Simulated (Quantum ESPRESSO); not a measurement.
## Quantum ESPRESSO run on Co (P6_3/mmc, 2 atoms in the cell): self-consistent single point

Method: PBE, PSlibrary PAW (PBE) pseudopotentials (plane waves; Quantum ESPRESSO).

The input file:

```fortran
&control
    calculation = 'scf'
    prefix = 'co'
    outdir = './work'
    pseudo_dir = './'
    tprnfor = .true.
    tstress = .true.
/
&system
    ibrav = 0
    nat = 2
    ntyp = 1
    ecutwfc = 50
    ecutrho = 300
    occupations = 'smearing'
    smearing = 'fermi-dirac'
    degauss = 0.0099958
    nspin = 2
    starting_magnetization(1) = 0.222
/
&electrons
    conv_thr = 1.0d-10
    mixing_beta = 0.3
/
ATOMIC_SPECIES
Co    58.9332  Co.pbe-n-kjpaw_psl.1.0.0.UPF
CELL_PARAMETERS bohr
   2.37160628    -4.10774258     0.00000000
   2.37160628     4.10774258     0.00000000
   0.00000000     0.00000000     7.69118533
ATOMIC_POSITIONS angstrom
Co    1.25500000    0.72457459    1.01750000
Co    1.25500000   -0.72457459    3.05250000
K_POINTS automatic
13 13 7  0 0 0
```

Log, with long lists cut:

```
     file Co.pbe-n-kjpaw_psl.1.0.0.UPF: wavefunction(s)  4S 3D renormalized
     Message from routine setup:
     using ibrav=0 with symmetry is DISCOURAGED, use correct ibrav instead
     G-vector sticks info
     --------------------
     sticks:   dense  smooth     PW     G-vecs:    dense   smooth      PW
     Sum         463     313     97                13129     7199    1279

     bravais-lattice index     =            0
     lattice parameter (alat)  =       4.7432  a.u.
     unit-cell volume          =     149.8543 (a.u.)^3
     number of atoms/cell      =            2
     number of atomic types    =            1
     number of electrons       =        18.00
     number of Kohn-Sham states=           13
     kinetic-energy cutoff     =      50.0000  Ry
     charge density cutoff     =     300.0000  Ry
     scf convergence threshold =      1.0E-10
     mixing beta               =       0.3000
     number of iterations used =            8  plain     mixing
     Exchange-correlation= SLA  PW   PBX  PBC
                           (   1   4   3   4   0   0   0)

     crystal axes: (cart. coord. in units of alat)
               a(1) = (   0.500000  -0.866025   0.000000 )
               a(2) = (   0.500000   0.866025   0.000000 )
               a(3) = (   0.000000   0.000000   1.621514 )

     reciprocal axes: (cart. coord. in units 2 pi/alat)
               b(1) = (  1.000000 -0.577350  0.000000 )
               b(2) = (  1.000000  0.577350 -0.000000 )
               b(3) = ( -0.000000  0.000000  0.616708 )

     ./Co.pbe-n-kjpaw_psl.1.0.0.UPF
     Pseudo is Projector augmented-wave + core cor, Zval =  9.0
     Shape of augmentation charge: PSQ
     Using radial grid of 1193 points,  6 beta functions with:
     Q(r) pseudized with 0 coefficients

     atomic species   valence    mass     pseudopotential
     Co                9.00    58.93320     Co( 1.00)

     Starting magnetic structure
     atomic species   magnetization
     Co              0.222

     24 Sym. Ops., with inversion, found (12 have fractional translation)

   Cartesian axes

     site n.     atom                  positions (alat units)
         1        Co     tau(   1) = (   0.5000000   0.2886751   0.4053785  )
         2        Co     tau(   2) = (   0.5000000  -0.2886751   1.2161355  )

     number of k points=    84  Fermi-Dirac smearing, width (Ry)=  0.0100
                       cart. coord. in units 2pi/alat
        k(    1) = (   0.0000000   0.0000000   0.0000000), wk =   0.0008453
        k(    2) = (   0.0000000   0.0000000   0.0881011), wk =   0.0016906
        k(    3) = (   0.0000000   0.0000000   0.1762022), wk =   0.0016906
   [... 81 lines left out ...]

     Dense  grid:    13129 G-vectors     FFT dimensions: (  27,  27,  48)

     Smooth grid:     7199 G-vectors     FFT dimensions: (  24,  24,  36)

     Initial potential from superposition of free atoms

     starting charge      17.9994, renormalised to      18.0000

     Self-consistent Calculation

     iteration #  1     ecut=    50.00 Ry     beta= 0.30
     Davidson diagonalization with overlap
     ethr =  1.00E-02,  avg # of iterations =  2.3

     Threshold (ethr) on eigenvalues was too large:
     Diagonalizing with lowered threshold

     Davidson diagonalization with overlap
     ethr =  3.13E-05,  avg # of iterations =  6.9

     total energy              =    -324.10312911 Ry
     estimated scf accuracy    <       0.01321623 Ry

     total magnetization       =     3.18 Bohr mag/cell
     absolute magnetization    =     3.18 Bohr mag/cell

     iteration #  2     ecut=    50.00 Ry     beta= 0.30
     Davidson diagonalization with overlap
     ethr =  7.34E-05,  avg # of iterations =  1.5

     total energy              =    -324.11056646 Ry
     estimated scf accuracy    <       0.00376947 Ry

     total magnetization       =     3.17 Bohr mag/cell
     absolute magnetization    =     3.19 Bohr mag/cell

     iteration #  3     ecut=    50.00 Ry     beta= 0.30
     Davidson diagonalization with overlap
     ethr =  2.09E-05,  avg # of iterations =  1.2

     total energy              =    -324.11672764 Ry
     estimated scf accuracy    <       0.00249138 Ry

     total magnetization       =     3.17 Bohr mag/cell
     absolute magnetization    =     3.23 Bohr mag/cell

   [... 8 blocks of this kind left out ...]

     iteration # 12     ecut=    50.00 Ry     beta= 0.30
     Davidson diagonalization with overlap
     ethr =  3.49E-12,  avg # of iterations =  2.2

     total energy              =    -324.12060295 Ry
     estimated scf accuracy    <          1.2E-10 Ry

     total magnetization       =     3.23 Bohr mag/cell
     absolute magnetization    =     3.56 Bohr mag/cell

     iteration # 13     ecut=    50.00 Ry     beta= 0.30
     Davidson diagonalization with overlap
     ethr =  6.84E-13,  avg # of iterations =  2.2

     Magnetic moment per site  (integrated on atomic sphere of radius R)
     atom   1 (R=0.411)  charge=  7.6271  magn=  1.6903
     atom   2 (R=0.411)  charge=  7.6271  magn=  1.6903

     End of self-consistent calculation

     Number of k-points >= 100: set verbosity='high' to print the bands.

     the Fermi energy is    13.5750 ev

!    total energy              =    -324.12060295 Ry
     estimated scf accuracy    <          2.9E-12 Ry
     smearing contrib. (-TS)   =      -0.00893851 Ry
     internal energy E=F+TS    =    -324.11166444 Ry

     The total energy is F=E-TS. E is the sum of the following terms:
     one-electron contribution =      -1.45267616 Ry
     hartree contribution      =      26.72860334 Ry
     xc contribution           =     -65.30036641 Ry
     ewald contribution        =    -110.98219776 Ry
     one-center paw contrib.   =    -173.10502744 Ry

     total magnetization       =     3.23 Bohr mag/cell
     absolute magnetization    =     3.56 Bohr mag/cell

     convergence has been achieved in  13 iterations

     Forces acting on atoms (cartesian axes, Ry/au):

     atom    1 type  1   force =    -0.00000000   -0.00000000    0.00000000
     atom    2 type  1   force =     0.00000000    0.00000000    0.00000000

     Total force =     0.000000     Total SCF correction =     0.000000

          total   stress  (Ry/bohr**3)                   (kbar)     P=      -53.95
  -0.00037083  -0.00000000   0.00000000          -54.55       -0.00        0.00
   0.00000000  -0.00037083   0.00000000            0.00      -54.55        0.00
   0.00000000   0.00000000  -0.00035865            0.00        0.00      -52.76

   JOB DONE.
```

The run converged in 13 iterations.

The starting cell has typed, rounded lattice constants, without a prior relaxation at this level. The magnetic order is the one reached from the typed start; others were not searched systematically. With a pressure of about -5 GPa the cell is away from its equilibrium volume at this level.

Cost on one core of a shared machine: roughly 30 s.
